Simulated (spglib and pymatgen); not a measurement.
KF$_{5}$ in I4₁/a

Space group I4₁/a, origin choice 1 (No. 88); a = b = 5.474 Å, c = 13.767 Å, α = β = γ = 90.00°

```csv
atom,site,symmetry,x,y,z
K,4b,-4..,0.0000,0.0000,0.5000
F,4a,-4..,0.0000,0.0000,0.0000
F,16f,1,0.2326,0.3385,0.1557
```

All K atoms are moved by 0.15 Å along [010], the rest is kept.

Problem. What space group results, and how do the sites split?

Solution. Monoclinic, point group m (order 2, from 8), Pearson symbol mS24. Sites in one of the equivalent settings:

Space group Cc (No. 9); a = 7.741 Å, b = 13.767 Å, c = 5.474 Å, α = 90.00°, β = 135.00°, γ = 90.00°

```tsv
atom	site	symmetry	x	y	z
K	4a	1	0.0976	0.6250	0.4726
F	4a	1	0.1250	0.1250	0.5000
F	4a	1	0.3924	0.5307	0.4289
F	4a	1	0.4635	0.7193	0.1058
F	4a	1	0.3576	0.0307	0.5711
F	4a	1	0.2865	0.2193	0.8942
```

Coordinates from mp-1095521 of the Materials Project (computed, not measured). Analysis: spglib and pymatgen, 0.01 Å.
